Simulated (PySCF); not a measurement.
Gas-phase reaction: 3 CH3SiH2 + Si2C ⇌ 3 SiH + 2 (CH3)2Si

Energies from PySCF, thermal terms from the rigid-rotor harmonic-oscillator model, ideal gas at 1 bar. † marks an energy on the PBE0/def2-TZVP geometry and frequencies. MP2 and CCSD(T) freeze the core. Open shells (unrestricted): CH3SiH2 (multiplicity 2), SiH (multiplicity 2); the rest are closed-shell singlets. Spin-orbit splitting is ignored; it lowers the true energy and changes the entropy of SiH. B3LYP is the form with VWN-RPA correlation. CH3SiH2, (CH3)2Si: computed as isolated molecules; such fragments, hydroxides, amides, oligomers or adducts are transient or little studied in the gas. MP2 isn't extrapolated to the basis-set limit. CCSD(T) isn't extrapolated to the basis-set limit. Warning, large T1 diagnostic: Si2C (CCSD(T)/def2-SVP†).

| level | ΔH°(298 K), kJ |
|---|---|
| B3LYP/def2-TZVP† | 405 |
| CCSD(T)/def2-SVP† | … |
| MP2/def2-SVP† | … |
| MP2/def2-TZVPP† | 475 |
| PBE0/def2-QZVP† | … |
| r2SCAN/def2-TZVP† | 487 |
| ωB97M-V/def2-TZVP† | 396 |
| ωB97X-V/def2-TZVP† | … |

Problem. What belongs in the gaps?

Solution. 
- CCSD(T)/def2-SVP†, ΔH°(298 K), kJ: 386
- MP2/def2-SVP†, ΔH°(298 K), kJ: 451
- PBE0/def2-QZVP†, ΔH°(298 K), kJ: 431
- ωB97X-V/def2-TZVP†, ΔH°(298 K), kJ: 410
